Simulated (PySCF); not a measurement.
Au(CNMe) (C2H3AuN), SMILES [Au+]<-[C-]#[N+]C, charge +1, multiplicity 1. Geometry: PBE-D3(BJ)/def2-SVP. The spin state was assumed, not searched. The isomer is the one that the SMILES or the coordinates give; other isomers of the formula were not compared. The def2 effective core potentials stand for the cores of Au; spin–orbit coupling is left out.

Computed with PBE-D3(BJ)/def2-SVP in PySCF.

Harmonic wavenumbers (cm⁻¹): 152, 152, 358, 377, 377, 1006, 1073, 1073, 1362, 1384, 1384, 2331, 2984, 3095, 3095. Rotational constants (GHz): 152.4, 1.215, 1.215; symmetry number 3.

Question: Work out the zero-point energy and the ideal-gas rigid-rotor harmonic-oscillator thermochemistry at 298.15 K and 1 atm.

Answer: ZPE = ½ Σ hcν = ½ × 20203 cm⁻¹ = 120.84 kJ/mol. H − E(el) = 137.09 kJ/mol. Entropy in J/(mol K): translation 177.00, rotation 94.51, vibration 36.92, total 308.43. G − E(el) = 45.13 kJ/mol. Cp = 73.95 J/(mol K).
